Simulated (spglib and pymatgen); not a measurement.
Eu(Sb3Os)4: a form to analyse

```
CELL_PARAMETERS angstrom
     -4.82950     4.82950     4.82950
      4.82950    -4.82950     4.82950
      4.82950     4.82950    -4.82950
ATOMIC_POSITIONS crystal
  Eu 0.00000 0.00000 0.00000
  Sb 0.33964 0.15686 0.49650
  Sb 0.66036 0.84314 0.50350
  Sb 0.66036 0.15686 0.81722
  Sb 0.33964 0.84314 0.18278
  Sb 0.49650 0.33964 0.15686
  Sb 0.50350 0.66036 0.84314
  Sb 0.81722 0.66036 0.15686
  Sb 0.18278 0.33964 0.84314
  Sb 0.15686 0.49650 0.33964
  Sb 0.84314 0.50350 0.66036
  Sb 0.15686 0.81722 0.66036
  Sb 0.84314 0.18278 0.33964
  Os 0.50000 0.50000 0.50000
  Os 0.00000 0.00000 0.50000
  Os 0.50000 0.00000 0.00000
  Os 0.00000 0.50000 0.00000
```

**Question.** Give the reciprocal lattice vectors (with 2π) and the volume of the Brillouin zone.

**Answer.** rows in 1/Å:
```
0.0000  0.6505  0.6505
0.6505  0.0000  0.6505
0.6505  0.6505  0.0000
```

Zone volume 0.5505 Å⁻³.

**Question.** How many irreducible k-points remain of a Γ-centred 6×6×6 mesh, with time reversal?

**Answer.** 18 of 216.

Coordinates from mp-640956 of the Materials Project (computed, not measured). Worked out with spglib and pymatgen to 0.01 Å.
